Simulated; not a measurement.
# Mg on Pt(100): change of the work function, part 4 of 4

Aim: the work function of Pt(100) at several coverages of Mg (hollow site), and the dipole that each adsorbate carries.

Plane-wave DFT, PBE, built-in PAW.

So far, work function, upper face (eV): step 2 (the clean slab) 5.66; step 3 (37 atoms, coverage 0.111 ML, cell 3x3) 4.33; step 4 (17 atoms, coverage 0.25 ML, cell 2x2) 3.24.

**5. The covered slab, k-mesh 6×6×1, coverage 0.5 ML (continued)**

The steps of the relaxation:

```csv
step,energy less that of the first step (eV),largest force component (eV/Å)
1,0.0000,1.3700
2,-0.5757,0.1794
3,-0.5943,0.1486
4,-0.6035,0.0031
```

The run keeps the 16 symmetry operations that it works with, so distortions that break them were not tested.

The atoms that moved most (Å):

```csv
atom,dx,dy,dz,length
Mg18,0.000,0.000,-0.244,0.244
Mg17,0.000,0.000,-0.244,0.244
Pt4,0.000,0.000,0.094,0.094
Pt8,0.000,0.000,0.094,0.094
Pt16,0.000,0.000,0.094,0.094
Pt12,0.000,0.000,0.094,0.094
Pt7,0.000,0.000,0.025,0.025
Pt11,0.000,0.000,0.025,0.025
```

The relaxed structure:

```xyz
18
Lattice="5.5437 0.0000 0.0000 0.0000 5.5437 0.0000 0.0000 0.0000 26.0118" Properties=species:S:1:pos:R:3
Pt    1.3859    1.3859    9.0000
Pt    0.0000    0.0000   10.9600
Pt    1.3859    1.3859   12.9699
Pt    0.0000    0.0000   15.0322
Pt    1.3859    4.1578    9.0000
Pt    0.0000    2.7719   10.9600
Pt    1.3859    4.1578   12.9896
Pt    0.0000    2.7719   15.0322
Pt    4.1578    1.3859    9.0000
Pt    2.7719    0.0000   10.9600
Pt    4.1578    1.3859   12.9896
Pt    2.7719    0.0000   15.0322
Pt    4.1578    4.1578    9.0000
Pt    2.7719    2.7719   10.9600
Pt    4.1578    4.1578   12.9699
Pt    2.7719    2.7719   15.0322
Mg    1.3859    1.3859   16.7677
Mg    4.1578    4.1578   16.7677
```

The relaxation took 4 steps and lowered the energy by 0.60 eV; the largest force on the free atoms ends at 0.0031 eV/Å.

The covered face has 2.73 eV, -2.93 eV against the clean one; the bare back face has moved by +0.01 eV, a measure of how thin the slab is.

**6. The covered slab, k-mesh 12×12×1, coverage 1 ML**

System of this step: Mg/Pt(100). The cell holds 5 atoms: 4 Pt and 1 Mg. Its edges and angles: a = 2.772 Å, b = 2.772 Å, c = 26.012 Å, α = 90.0°, β = 90.0°, γ = 90.0°. Vacuum lies along c.

Another coverage, to see how the dipoles act on each other as their distance changes.

File input.yaml:

```yaml
crystal:
  lattice:
    - [2.7718585823, 0.0, 0.0]
    - [0.0, 2.7718585823, 0.0]
    - [0.0, 0.0, 26.0117955033]
  atoms:
    - { symbol: Pt, position: [0.5, 0.5, 0.3459968766] }
    - { symbol: Pt, position: [0.0, 0.0, 0.4213473075] }
    - { symbol: Pt, position: [0.5, 0.5, 0.4984299625] }
    - { symbol: Pt, position: [0.0, 0.0, 0.5742969139] }
    - { symbol: Mg, position: [0.5, 0.5, 0.6540031234] }
kpoints:
  mp_grid: { grid: [12, 12, 1] }
hamiltonian:
  xc: pbe
scf:
  occupations: { method: fermi_dirac, width: 0.1 }
  convergence: { dr2_threshold: 1.0e-08 }
efield:
  axis: 3
  dipole_correction: true
  ramp_position: 0.97
  ramp_width: 0.06
relax:
  f_tol: 0.02
  max_steps: 60
  constraints: [{ sites: [0, 1] }]
output:
  write_potential: true
  write_density: true
  volumetric_format: npy
```

Run with:

```sh
dft run input.yaml --threads 4 --pin off --max-ram 16384MiB --backend cpu --events-out ev --progress --plain --runs-dir out
```

Numbers of over 12 decimals in the logs are rounded to 6 here.

The log of the run:

```text
[...]
Crystal: 5 atoms, lattice volume = 199.854 Å³
Basis set: ecut = 420 eV, 3987 PW (Γ), exchange–correlation on 40×40×360 points (8 copies of the dense FFT grid, shifted against one another)
Bands: 50, of which v1, the nominal top of the filled ones, is band 41 counted from 1 (40 counted from 0)
Symmetry: 8 space group operations
[...]
F+E_penalty+E_count = -52015.46167734 eV   max|allowed force component| = 1.592e-2 eV/Å
  atoms:
    - { symbol: Pt, position: [0.5, 0.5, 0.3459968766] }
    - { symbol: Pt, position: [0.0, 0.0, 0.421347] }
    - { symbol: Pt, position: [0.5, 0.5, 0.499098] }
    - { symbol: Pt, position: [1.023657128066835e-17, 0.0, 0.579911] }
    - { symbol: Mg, position: [0.5, 0.5, 0.650801] }
[key lines of the parts left out:]
SCF converged after 9 iterations
Free energy (F): -52015.461677 eV
Fermi energy:    4.814960 eV
Dipole field:    D = 0.067166 V/Å  (p = 0.074182 e·Å, saw-weighted, corrected)
Work function:   Φ+ = 3.9354 eV   Φ− = 5.6825 eV
```

It took 28 s on 4 threads of Arm Neoverse V1, shared host; peak memory 0.57 GiB.

Step by step:

```csv
step,energy less that of the first step (eV),largest force component (eV/Å)
1,0.0000,1.3840
2,-0.1185,0.4732
3,-0.1309,0.1211
4,-0.1323,0.0159
```

The run keeps the 8 symmetry operations that it works with, so distortions that break them were not tested.

The atoms that moved most (Å):

```csv
atom,dx,dy,dz,length
Pt4,0.000,0.000,0.146,0.146
Mg5,0.000,0.000,-0.083,0.083
Pt3,0.000,0.000,0.017,0.017
```

Final coordinates:

```xyz
5
Lattice="2.7719 0.0000 0.0000 0.0000 2.7719 0.0000 0.0000 0.0000 26.0118" Properties=species:S:1:pos:R:3
Pt    1.3859    1.3859    9.0000
Pt    0.0000    0.0000   10.9600
Pt    1.3859    1.3859   12.9824
Pt    0.0000    0.0000   15.0845
Mg    1.3859    1.3859   16.9285
```

Running mean over 1.96 Å of the planar mean; the ramp of the sawtooth is left out. Electron's electrostatic potential energy less the Fermi level against z:

```csv
z (Å),electron's electrostatic potential energy less the Fermi level (eV)
3.5,5.68
4.0,5.68
4.5,5.68
5.0,5.68
5.5,5.67
6.0,5.64
6.5,5.51
7.0,4.97
7.5,2.62
8.0,-3.02
8.5,-8.78
9.0,-11.3
9.5,-11.8
10.0,-12.0
10.5,-12.1
11.0,-12.1
11.5,-11.7
12.0,-11.4
12.5,-11.7
13.0,-11.9
13.5,-11.1
14.0,-10.4
14.5,-11.0
15.0,-12.0
15.5,-11.9
16.0,-10.7
16.5,-8.58
17.0,-7.14
17.5,-5.67
18.0,-1.87
18.5,1.53
19.0,2.98
19.5,3.59
20.0,3.81
20.5,3.89
21.0,3.92
21.5,3.93
22.0,3.93
22.5,3.94
```

The relaxation took 4 steps and lowered the energy by 0.13 eV; the largest force on the free atoms ends at 0.016 eV/Å.

The covered face has 3.94 eV, -1.72 eV against the clean one; the bare back face has moved by +0.03 eV, a measure of how thin the slab is.

**7. Work function against coverage**

This step: plane-wave DFT, PBE, built-in PAW; work function against coverage.

The runs are now put side by side.

Numbers from this step:

```
work function of the clean face     : 5.655 eV
largest change of the work function : -2.925 eV
```

Table of work function of the covered face by coverage:

```csv
coverage (adsorbates/nm²),work function of the covered face (eV)
0.00,5.66
1.45,4.33
3.25,3.24
6.51,2.73
13.02,3.94
```

The dipole per adsorbate comes from the change of the cell's dipole. Coverage, by row:

```csv
coverage (1/nm²),coverage (ML),work function (eV),change (eV),"dipole per adsorbate, positive end outwards (debye)",mean height of the added atoms over the highest substrate atom (Å)
1.446,0.1111,4.327,-1.328,2.462,1.695
3.254,0.25,3.239,-2.416,1.977,1.685
6.508,0.5,2.73,-2.925,1.199,1.736
13.02,1,3.935,-1.72,0.357,1.844
```

**8. What came out**

| Property | Result |
| --- | --- |
| work function of the clean face | 5.66 eV |
| work function at 0.11 ML | 4.33 eV |
| work function at 0.25 ML | 3.24 eV |
| work function at 0.5 ML | 2.73 eV |
| work function at 1 ML | 3.94 eV |
| dipole per adsorbate at 0.11 ML, positive end outwards | 2.46 D |

**Reading.** Mg lowers the work function of Pt(100) at the lowest coverage, by 1.33 eV: the adsorbate layer has its positive end outwards. The dipole per adsorbate falls from 2.46 to 0.36 D as the layer fills. Neighbouring dipoles depolarise each other, and heights and bonding change with coverage too. The work function passes a minimum near 0.5 ML among the coverages run and rises again. The slab has 4 layers, at the tabulated experimental lattice constant, one starting site was run, and quantum-size effects of a slab this thin can reach one or two tenths of an eV.

[Logs are printed without paths, hosts, clocks, repeated set-up lines and the standing remarks that a program may print on its own settings, such as how far it seeks lower states.]

[Hosts, paths, dates, database ids (printed as entryN), source tags and the programs' standing remarks are cut or masked in the printed files.]

[Maps of the electrostatic potential energy from the program leave out the sawtooth potential of an applied field or a dipole correction, so their vacuum need not be flat; planar profiles and work functions include it.]
